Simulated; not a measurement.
DFT, PBE, plane waves, the program's default PAW files: GaAs, 2x2x1 supercell, atoms displaced (from the phase in space group 216, mp-2534) (Ga4As4), 8 atoms. Basis and mesh were picked for this test and aren't claimed converged.

```json
{
 "cell": "8.13, 8.13, 4.07 Å; 60, 60, 60°",
 "distance_to_the_nearest_atom": "2.41 to 2.48 Å",
 "task": "md",
 "k mesh": "2×2×4",
 "hamiltonian.xc": "pbe",
 "kind_of_files": "paw",
 "scf.occupations.method": "fermi_dirac",
 "scf.occupations.width": "0.05 eV",
 "output.forces": "true",
 "md.timestep": "1 fs",
 "md.n_steps": "12",
 "md.ensemble": "nve",
 "md.temperature": "1000 K",
 "md.initial_velocities": "maxwell_boltzmann",
 "md.seed": "7",
 "binding of workers (--pin)": "off",
 "k-point pools (--kpoint-pools)": "1",
 "memory maximum (--max-ram)": "8GiB",
 "accuracy": "medium (default)",
 "basis.precision": "auto (default)",
 "basis.xc_grid": "2 (default)",
 "scf.mixing.preconditioner": "auto (default)",
 "scf.convergence.dr2_threshold": "8e-09 (default)",
 "scf.lower_state_search": "light (default)",
 "k-points after symmetry": "12",
 "bands_at_the_start": "68",
 "electrons": "112",
 "plane waves at Γ": "3699",
 "cutoff (eV)": "420",
 "FFT grid": "60×60×30",
 "symmetry_operations": "1"
}
```

One run each.

All on 4 threads. Base settings, kept where nothing else is said: scf.eigensolver.kind = auto (default), scf.mixing.algorithm = auto (default) (md.density_extrapolation not set). The settings tried:
- md.density_extrapolation = none
- md.density_extrapolation = second_order
- scf.mixing.algorithm = broyden
- md.density_extrapolation = transplant
- scf.eigensolver.kind = davidson
- scf.mixing.algorithm = anderson
- the base settings

**Question.** Name the extremes by SCF iterations (all cycles of the run, searches included): fewest, most, and any that don't converge.

**Answer.** Fewest SCF iterations (all cycles of the run, searches included): md.density_extrapolation = second_order (45). Most among those that reach the base run's result: md.density_extrapolation = none (114). All converged.

| setting | SCF iterations (all cycles of the run, searches included) | applications of H to a band | end |
|---|---|---|---|
| md.density_extrapolation = second_order | 45 | 112873 | converged |
| the base settings | 59 | 115263 | converged |
| scf.eigensolver.kind = davidson | 62 | 190603 | converged |
| scf.mixing.algorithm = broyden | 65 | 127385 | converged |
| scf.mixing.algorithm = anderson | 65 | 127362 | converged |
| md.density_extrapolation = transplant | 66 | 126464 | converged |
| md.density_extrapolation = none | 114 | 209949 | converged |

An iteration's cost differs between solvers, so these counts don't give the time.

Keys are those of the program.
